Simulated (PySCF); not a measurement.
Gas-phase reaction: 2 ethylsilane + 2 C₅H₈ (cyclic) → 2 CH₃SiH + 3 C₄H₈ (cyclic)

Method: PySCF energies (xtb for GFN2) plus ideal-gas RRHO corrections (1 bar). † marks an energy on the PBE0/def2-TZVP geometry and frequencies; other levels use their own. MP2 freezes the core. 6-31G* has spherical d functions here. All species are closed-shell singlets. B3LYP is the form with VWN-RPA correlation. CH₃SiH: computed as isolated molecules; such fragments, hydroxides, amides, oligomers or adducts are transient or little studied in the gas. MP2 isn't extrapolated to the basis-set limit.

```json
[
 {"level": "B3LYP/6-31G*", "ΔH°(298 K), kJ": "___"},
 {"level": "BLYP/def2-TZVP†", "ΔH°(298 K), kJ": "474"},
 {"level": "GFN2-xTB", "ΔH°(298 K), kJ": "412"},
 {"level": "M06-2X/def2-TZVP†", "ΔH°(298 K), kJ": "477"},
 {"level": "MP2/def2-SVP†", "ΔH°(298 K), kJ": "___"},
 {"level": "PBE/def2-TZVP†", "ΔH°(298 K), kJ": "___"},
 {"level": "PBE0/def2-SVP†", "ΔH°(298 K), kJ": "477"},
 {"level": "ωB97M-V/def2-TZVP†", "ΔH°(298 K), kJ": "___"},
 {"level": "ωB97X-V/def2-TZVP†", "ΔH°(298 K), kJ": "497"}
]
```

### Question
Complete the blanks.

### Answer

- B3LYP/6-31G*, ΔH°(298 K), kJ: 462
- MP2/def2-SVP†, ΔH°(298 K), kJ: 508
- PBE/def2-TZVP†, ΔH°(298 K), kJ: 474
- ωB97M-V/def2-TZVP†, ΔH°(298 K), kJ: 479
